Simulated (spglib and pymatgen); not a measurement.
The cell below is in an arbitrary setting: basis, origin, orientation and order of atoms are not standard.

```
SmCd11
1.0
   11.17506    -9.22053    -7.12679
   -7.05122     4.25437    -4.36780
   -1.20286     7.08477   -11.05230
Cd Sm
33 3
Direct
  0.46074   0.90051   0.66006
  0.46074   0.59027   0.31518
  0.30562   0.46685   0.54933
  0.96285   0.93515   0.31518
  0.53977   0.63760   0.08103
  0.07147   0.23270   0.54933
  0.07147   0.70100   0.54933
  0.30562   0.40345   0.08103
  0.80562   0.24539   0.66006
  0.96285   0.24961   0.31518
  0.53977   0.16930   0.31518
  0.64839   0.62069   0.62964
  0.96285   0.24961   0.00072
  0.07147   0.23270   0.78348
  0.15050   0.28003   0.31518
  0.80562   0.93515   0.97030
  0.30562   0.93515   0.31518
  0.80562   0.93515   0.66006
  0.80562   0.62491   0.97030
  0.30562   0.93515   0.08103
  0.30562   0.93515   0.54933
  0.96285   0.56407   0.00072
  0.15050   0.28003   0.97030
  0.15050   0.96979   0.62542
  0.53977   0.16930   0.08103
  0.53977   0.63760   0.84688
  0.07147   0.70100   0.31518
  0.15050   0.96979   0.97030
  0.64839   0.93515   0.31518
  0.64839   0.30623   0.62964
  0.64839   0.62069   0.31518
  0.46074   0.90051   0.00494
  0.46074   0.59027   0.66006
  0.80562   0.43515   0.31518
  0.80562   0.43515   0.81518
  0.30562   0.93515   0.81518
```

Task: Find the space group, the conventional cell and the occupied Wyckoff positions.

Result: Cubic, point group m-3m, Pearson symbol cP36; the primitive cell holds 36 atoms. Sites, in one of the equivalent choices of origin:

Space group Pm-3m (No. 221); a = b = c = 9.322 Å, α = β = γ = 90.00°

| atom | site | symmetry | x | y | z |
|---|---|---|---|---|---|
| Sm | 3d | 4/mm.m | 0.0000 | 0.0000 | 0.5000 |
| Cd | 1b | m-3m | 0.5000 | 0.5000 | 0.5000 |
| Cd | 8g | .3m | 0.1572 | 0.1572 | 0.1572 |
| Cd | 12i | m.m2 | 0.0000 | 0.3449 | 0.3449 |
| Cd | 12j | m.m2 | 0.2659 | 0.2659 | 0.5000 |

Structure: Materials Project mp-1203399, relaxed with DFT. Worked out with spglib and pymatgen to 0.01 Å.
